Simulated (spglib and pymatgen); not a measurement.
Space group P6₃/mmc (No. 194); a = 6.0910 Å, b = 6.0910 Å, c = 5.0115 Å, α = 90.00°, β = 90.00°, γ = 120.00°

```json
[
 {"atom": "Li", "site": "6h", "symmetry": "mm2", "x": "0.3335", "y": "0.1668", "z": "0.2500"},
 {"atom": "Mg", "site": "2c", "symmetry": "-6m2", "x": "0.3333", "y": "0.6667", "z": "0.2500"}
]
```

Problem. Which reflections appear in the electron diffraction pattern down [010]?

Solution. one of each Friedel pair, out to 0.69 1/Å (kinematic intensities, thin crystal, no double diffraction; above 0.5 % of the strongest):

| hkl | g (1/Å) | d (Å) | I (%) |
|---|---|---|---|
| 100 | 0.190 | 5.275 | 4.6 |
| 101 | 0.275 | 3.633 | 10 |
| 1 0 -1 | 0.275 | 3.633 | 10 |
| 200 | 0.379 | 2.637 | 29 |
| 002 | 0.399 | 2.506 | 100 |
| 201 | 0.428 | 2.334 | 61 |
| 2 0 -1 | 0.428 | 2.334 | 61 |
| 102 | 0.442 | 2.263 | 1.7 |
| 1 0 -2 | 0.442 | 2.263 | 1.7 |
| 202 | 0.550 | 1.817 | 10 |
| 2 0 -2 | 0.550 | 1.817 | 10 |
| 300 | 0.569 | 1.758 | 4.1 |
| 103 | 0.628 | 1.593 | 2.5 |
| 1 0 -3 | 0.628 | 1.593 | 2.5 |
| 302 | 0.695 | 1.439 | 2.8 |
| 3 0 -2 | 0.695 | 1.439 | 2.8 |

Coordinates from mp-1094598 of the Materials Project (computed, not measured). Analysis: spglib and pymatgen, 0.01 Å.
